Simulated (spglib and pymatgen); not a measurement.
Space group I4/mmm (No. 139); a = 4.0007 Å, b = 4.0007 Å, c = 20.7578 Å, α = 90.00°, β = 90.00°, γ = 90.00°

```tsv
atom	site	symmetry	x	y	z
Ba	2b	4/mmm	0.0000	0.0000	0.5000
La	4e	4mm	0.0000	0.0000	0.3177
Fe	4e	4mm	0.0000	0.0000	0.0976
O	4e	4mm	0.0000	0.0000	0.2059
O	8g	2mm.	0.0000	0.5000	0.1071
O	2a	4/mmm	0.0000	0.0000	0.0000
```

**Question.** Generate every atomic position in the conventional cell.

**Answer.** 24 atoms, in fractional coordinates:

```tsv
atom	x	y	z
Ba	0.0000	0.0000	0.5000
Ba	0.5000	0.5000	0.0000
La	0.0000	0.0000	0.3177
La	0.0000	0.0000	0.6823
La	0.5000	0.5000	0.1823
La	0.5000	0.5000	0.8177
Fe	0.0000	0.0000	0.0976
Fe	0.0000	0.0000	0.9024
Fe	0.5000	0.5000	0.4024
Fe	0.5000	0.5000	0.5976
O	0.0000	0.0000	0.2059
O	0.0000	0.0000	0.7941
O	0.5000	0.5000	0.2941
O	0.5000	0.5000	0.7059
O	0.0000	0.5000	0.1071
O	0.0000	0.5000	0.3929
O	0.0000	0.5000	0.6071
O	0.0000	0.5000	0.8929
O	0.5000	0.0000	0.1071
O	0.5000	0.0000	0.3929
O	0.5000	0.0000	0.6071
O	0.5000	0.0000	0.8929
O	0.0000	0.0000	0.0000
O	0.5000	0.5000	0.5000
```

The structure is the DFT-relaxed one (GGA, GGA+U or r2SCAN) of Materials Project entry mp-1227917. Analysis: spglib and pymatgen, 0.01 Å.
